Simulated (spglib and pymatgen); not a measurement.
Space group P2₁/c (No. 14); a = 6.7279 Å, b = 9.6728 Å, c = 9.4091 Å, α = γ = 90.00°, β = 111.95°

| atom | site | symmetry | x | y | z |
|---|---|---|---|---|---|
| Rb | 4e | 1 | 0.2459 | 0.5343 | 0.0048 |
| Rb | 4e | 1 | 0.2627 | 0.9757 | 0.1250 |
| Rb | 4e | 1 | 0.2413 | 0.2911 | 0.3128 |
| Cu | 4e | 1 | 0.7086 | 0.1791 | 0.1725 |
| O | 4e | 1 | 0.4918 | 0.3011 | 0.1212 |
| O | 4e | 1 | 0.0691 | 0.5613 | 0.2778 |

Problem. Which reflections appear in the electron diffraction pattern down [211]?

Solution. one of each Friedel pair, out to 0.60 1/Å (kinematic intensities, thin crystal, no double diffraction; above 0.5 % of the strongest):

```json
[
 {"hkl": "1 0 -2", "g (1/Å)": "0.225", "d (Å)": "4.439", "I (%)": "5.0"},
 {"hkl": "1 -2 0", "g (1/Å)": "0.262", "d (Å)": "3.823", "I (%)": "5.8"},
 {"hkl": "0 2 -2", "g (1/Å)": "0.309", "d (Å)": "3.240", "I (%)": "69"},
 {"hkl": "1 1 -3", "g (1/Å)": "0.337", "d (Å)": "2.970", "I (%)": "14"},
 {"hkl": "2 -2 -2", "g (1/Å)": "0.378", "d (Å)": "2.644", "I (%)": "100"},
 {"hkl": "1 -3 1", "g (1/Å)": "0.386", "d (Å)": "2.593", "I (%)": "79"},
 {"hkl": "2 -1 -3", "g (1/Å)": "0.386", "d (Å)": "2.589", "I (%)": "100"},
 {"hkl": "2 -3 -1", "g (1/Å)": "0.430", "d (Å)": "2.328", "I (%)": "3.8"},
 {"hkl": "0 3 -3", "g (1/Å)": "0.463", "d (Å)": "2.160", "I (%)": "1.5"},
 {"hkl": "1 2 -4", "g (1/Å)": "0.473", "d (Å)": "2.115", "I (%)": "19"},
 {"hkl": "2 -4 0", "g (1/Å)": "0.523", "d (Å)": "1.911", "I (%)": "36"},
 {"hkl": "1 -4 2", "g (1/Å)": "0.526", "d (Å)": "1.901", "I (%)": "5.2"},
 {"hkl": "2 1 -5", "g (1/Å)": "0.552", "d (Å)": "1.813", "I (%)": "18"},
 {"hkl": "3 -2 -4", "g (1/Å)": "0.565", "d (Å)": "1.770", "I (%)": "7.0"},
 {"hkl": "3 -3 -3", "g (1/Å)": "0.567", "d (Å)": "1.762", "I (%)": "1.7"},
 {"hkl": "3 -1 -5", "g (1/Å)": "0.603", "d (Å)": "1.657", "I (%)": "1.2"}
]
```

The structure is the DFT-relaxed one (GGA, GGA+U or r2SCAN) of Materials Project entry mp-28568. Analysis: spglib and pymatgen, 0.01 Å.
